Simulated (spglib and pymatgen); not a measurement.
Space group P-62m (No. 189); a = b = 8.2525 Å, c = 4.2494 Å, α = β = 90.00°, γ = 120.00°

```tsv
atom	site	symmetry	x	y	z
Ho	3f	m2m	0.2329	0.2329	0.0000
Er	3g	m2m	0.6075	0.6075	0.5000
Mn	1b	-62m	0.0000	0.0000	0.5000
Bi	2c	-6..	0.3333	0.6667	0.0000
```

Task: Do the factor-group analysis of the Γ-point phonons.

Result: Point group -6m2, 9 atoms in the primitive cell, 27 modes. Γ = 2A1' + 2A2' + 7E' + A1'' + 4A2'' + 2E''. Acoustic: E' + A2''. IR active: 6E' + 3A2''. Raman active: 2A1' + 6E' + 2E''. Silent: 2A2' + A1''. (Labels as in phonopy's character tables, standard setting.)

The structure is the DFT-relaxed one (GGA, GGA+U or r2SCAN) of Materials Project entry mp-1224001. Analysis: spglib and pymatgen, 0.01 Å.
